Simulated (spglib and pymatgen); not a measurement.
# Na3CrO4: a form to analyse

The cell below is in an arbitrary setting: basis, origin, orientation and order of atoms are not standard.

```
CELL_PARAMETERS angstrom
      3.17348    -1.08321    -4.31499
     -0.51576    -9.75279     8.98984
     -8.22439     8.01045    -8.05957
ATOMIC_POSITIONS crystal
  Cr 0.37375 0.89515 0.51251
  Cr 0.69319 0.71459 0.01251
  Cr 0.97279 0.39515 0.51251
  Cr 0.29223 0.21459 0.01251
  Na 0.96193 0.39669 0.26758
  Na 0.38769 0.89669 0.26758
  Na 0.21419 0.22319 0.76758
  Na 0.27829 0.21305 0.25744
  Na 0.78843 0.72319 0.76758
  Na 0.70405 0.71305 0.25744
  Na 0.38463 0.87923 0.01251
  Na 0.93007 0.37923 0.01251
  Na 0.87755 0.38655 0.75744
  Na 0.28135 0.23051 0.51251
  Na 0.45179 0.88655 0.75744
  Na 0.73591 0.73051 0.51251
  O  0.33503 0.35263 0.21451
  O  0.73951 0.25711 0.31051
  O  0.73495 0.16111 0.71451
  O  0.93103 0.94863 0.81051
  O  0.37642 0.70892 0.01251
  O  0.59766 0.20892 0.01251
  O  0.32632 0.34851 0.01251
  O  0.06832 0.90082 0.51251
  O  0.33095 0.75711 0.31051
  O  0.33966 0.76123 0.51251
  O  0.14351 0.66111 0.71451
  O  0.92647 0.85263 0.21451
  O  0.92694 0.84851 0.01251
  O  0.73904 0.26123 0.51251
  O  0.52247 0.44863 0.81051
  O  0.28956 0.40082 0.51251
```

Problem. Determine the space group and list the independent atoms.

Solution. Orthorhombic, point group mmm, Pearson symbol oP32; the primitive cell holds 32 atoms. Sites, in one of the equivalent choices of origin:

Space group Pnma (No. 62); a = 12.0970 Å, b = 7.1013 Å, c = 5.4647 Å, α = β = γ = 90.00°

| atom | site | symmetry | x | y | z |
|---|---|---|---|---|---|
| Na | 8d | 1 | 0.3367 | 0.0051 | 0.2871 |
| Na | 4c | .m. | 0.0744 | 0.7500 | 0.2273 |
| Cr | 4c | .m. | 0.0903 | 0.2500 | 0.2995 |
| O | 4c | .m. | 0.0959 | 0.2500 | 0.6106 |
| O | 8d | 1 | 0.1542 | 0.0480 | 0.2043 |
| O | 4c | .m. | 0.4564 | 0.2500 | 0.3003 |

The structure is the DFT-relaxed one (GGA, GGA+U or r2SCAN) of Materials Project entry mp-1210429. (spglib and pymatgen; tolerance 0.01 Å.)
